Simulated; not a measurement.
Starting geometry of a relaxation: Ge2(CH3)2, start arrangement: both ligands on one centre, atom Ge1.

```xyz
10

Ge     0.0000     0.0000     0.6532
Ge     0.0000     0.0000     3.0532
C      1.6974     0.0000    -0.3268
H      2.5263     0.0000     0.3811
H      1.7556    -0.8898    -0.9537
H      1.7556     0.8898    -0.9537
C     -1.6974     0.0000    -0.3268
H     -1.4988     0.0000    -1.3986
H     -2.2694    -0.8898    -0.0639
H     -2.2694     0.8898    -0.0639
```
Charge 0, spin multiplicity 1.

Problem. Does this structure survive relaxation with PBE0-D3(BJ)/def2-TZVP, restricted, and what comes out?

Solution. After 7 energy evaluations the energy has fallen by 0.121 eV and the network of the start is kept, and the end is three-dimensional, 9 bonds (2 C with 4 neighbours, 1 Ge with 1 neighbour, 1 Ge with 3 neighbours). The end point (Cs): first-order saddle, 115i cm⁻¹. The lowest imaginary mode moves mainly H8, H9, H10. The symmetry of the start probably held the run here.
Pushed off the saddle, the structure relaxes by a further 0.035 eV and now the bonds are those of the previous point: three-dimensional, 9 bonds (2 C with 4 neighbours, 1 Ge with 1 neighbour, 1 Ge with 3 neighbours) (now against before: another conformation, Ge–Ge–C–H torsions 0/120/121° against 0/60/120/180°). The end point (C2v): minimum.

Final geometry:
```xyz
10

Ge     0.0031     0.0964     0.8125
Ge     0.0114     0.3820     3.0930
C      1.5957    -0.1351    -0.3157
H      2.5066    -0.1146     0.2812
H      1.5356    -1.0912    -0.8393
H      1.6379     0.6666    -1.0556
C     -1.5981     0.0439    -0.3260
H     -1.5434     0.8420    -1.0689
H     -1.6446    -0.9151    -0.8457
H     -2.5045     0.1711     0.2646
```

Bonds are judged by distance (1.2 times the sum of covalent radii, 1.32 for bridging hydrogen, 1.5 where pieces are held stiffly; atoms across a flat four-ring of two O, N, S or halogen bridges, and doubly bridged s-block atoms, are not joined).
